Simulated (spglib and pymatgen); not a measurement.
Total pair distribution g(r) of the ideal crystal, all pairs weighted alike, broadened by a Gaussian of σ = 0.08 Å:

```csv
r (Å),g(r)
1.6,0.00
1.7,0.03
1.8,0.58
1.9,2.54
2.0,2.36
2.1,0.46
2.2,0.02
2.3,0.00
2.4,0.00
2.5,0.04
2.6,0.90
2.7,4.67
2.8,5.12
2.9,1.18
3.0,0.06
3.1,0.00
3.2,0.11
3.3,0.83
3.4,1.27
3.5,0.41
3.6,0.03
3.7,0.08
3.8,0.84
3.9,1.86
4.0,0.86
4.1,0.09
4.2,0.31
4.3,1.77
4.4,2.12
4.5,0.54
4.6,0.36
4.7,2.45
4.8,3.83
4.9,1.26
5.0,0.09
5.1,0.00
5.2,0.00
5.3,0.04
5.4,0.62
5.5,1.81
5.6,1.12
5.7,0.40
5.8,1.32
5.9,1.41
6.0,0.56
```

Which structure gives this pair distribution?
A) EuHfO3, Pm-3m (No. 221), a = b = c = 4.0977 Å, α = β = γ = 90.00°
B) TiMnO3, R3c, hexagonal axes (No. 161), a = b = 5.1765 Å, c = 13.7840 Å, α = β = 90.00°, γ = 120.00°
C) EuTiO3, Pm-3m (No. 221), a = b = c = 3.9039 Å, α = β = γ = 90.00°

C, EuTiO3, Pm-3m (No. 221), a = b = c = 3.9039 Å, α = β = γ = 90.00°

Other candidates: TiMnO3, DFT-relaxed, Materials Project mp-19376; EuHfO3, DFT-relaxed, Materials Project mp-753781.

Coordinates from mp-22246 of the Materials Project (computed, not measured). By spglib and pymatgen, symprec 0.01 Å.
